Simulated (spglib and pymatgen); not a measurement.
## Li$_{8}$Nd$_{7}$Ge$_{10}$ structure problem

An unreduced description of a crystal follows.

```cif
data_Ge10Li8Nd7
_chemical_formula_sum 'Ge10 Li8 Nd7'
_space_group_name_H-M_alt 'P 1'
_space_group_IT_number 1
_cell_length_a 6.88314
_cell_length_b 17.63575
_cell_length_c 17.07105
_cell_angle_alpha 14.539
_cell_angle_beta 78.369
_cell_angle_gamma 78.747
loop_
_space_group_symop_operation_xyz
  'x, y, z'
loop_
_atom_site_label
_atom_site_type_symbol
_atom_site_fract_x
_atom_site_fract_y
_atom_site_fract_z
_atom_site_occupancy
Ge1 Ge 0.22802 0.85367 0.48956 1
Ge2 Ge 0.10062 0.85367 0.10816 1
Ge3 Ge 0.51072 0.35367 0.42056 1
Ge4 Ge 0.87812 0.35367 0.42056 1
Ge5 Ge 0.56772 0.35367 0.67396 1
Ge6 Ge 0.79702 0.85367 0.35156 1
Ge7 Ge 0.59182 0.85367 0.48956 1
Ge8 Ge 0.82112 0.35367 0.16716 1
Ge9 Ge 0.16082 0.85367 0.35156 1
Ge10 Ge 0.28822 0.85367 0.73296 1
Li1 Li 0.30932 0.35367 0.57096 1
Li2 Li 0.02522 0.85367 0.63396 1
Li3 Li 0.65022 0.85367 0.63396 1
Li4 Li 0.73862 0.85367 0.20716 1
Li5 Li 0.92912 0.35367 0.57096 1
Li6 Li 0.07952 0.35367 0.27016 1
Li7 Li 0.45972 0.35367 0.27016 1
Li8 Li 0.36362 0.85367 0.20716 1
Nd1 Nd 0.47372 0.35367 0.86196 1
Nd2 Nd 0.19442 0.85367 0.92056 1
Nd3 Nd 0.03382 0.35367 0.74176 1
Nd4 Nd 0.91512 0.35367 0.97916 1
Nd5 Nd 0.75202 0.85367 0.80536 1
Nd6 Nd 0.35502 0.35367 0.09936 1
Nd7 Nd 0.63682 0.85367 0.03576 1
```

What is the symmetry of this crystal? Give space group, standard cell and sites.

Orthorhombic, point group mmm, Pearson symbol oS50; the primitive cell holds 25 atoms. Sites, in one of the equivalent choices of origin:

Space group Cmmm (No. 65); a = 6.883 Å, b = 33.441 Å, c = 4.427 Å, α = β = γ = 90.00°

```json
[
 {"atom": "Li", "site": "8q", "symmetry": "..m", "x": "0.1901", "y": "0.0752", "z": "0.5000"},
 {"atom": "Li", "site": "8p", "symmetry": "..m", "x": "0.3125", "y": "0.1433", "z": "0.0000"},
 {"atom": "Nd", "site": "4j", "symmetry": "m2m", "x": "0.5000", "y": "0.3394", "z": "0.5000"},
 {"atom": "Nd", "site": "4j", "symmetry": "m2m", "x": "0.5000", "y": "0.2207", "z": "0.5000"},
 {"atom": "Nd", "site": "4i", "symmetry": "m2m", "x": "0.0000", "y": "0.4424", "z": "0.0000"},
 {"atom": "Nd", "site": "2a", "symmetry": "mmm", "x": "0.0000", "y": "0.0000", "z": "0.0000"},
 {"atom": "Ge", "site": "8p", "symmetry": "..m", "x": "0.1819", "y": "0.2155", "z": "0.0000"},
 {"atom": "Ge", "site": "4j", "symmetry": "m2m", "x": "0.5000", "y": "0.1267", "z": "0.5000"},
 {"atom": "Ge", "site": "4i", "symmetry": "m2m", "x": "0.0000", "y": "0.0938", "z": "0.0000"},
 {"atom": "Ge", "site": "4h", "symmetry": "2mm", "x": "0.1837", "y": "0.5000", "z": "0.5000"}
]
```

Coordinates from mp-1191394 of the Materials Project (computed, not measured). Worked out with spglib and pymatgen to 0.01 Å.
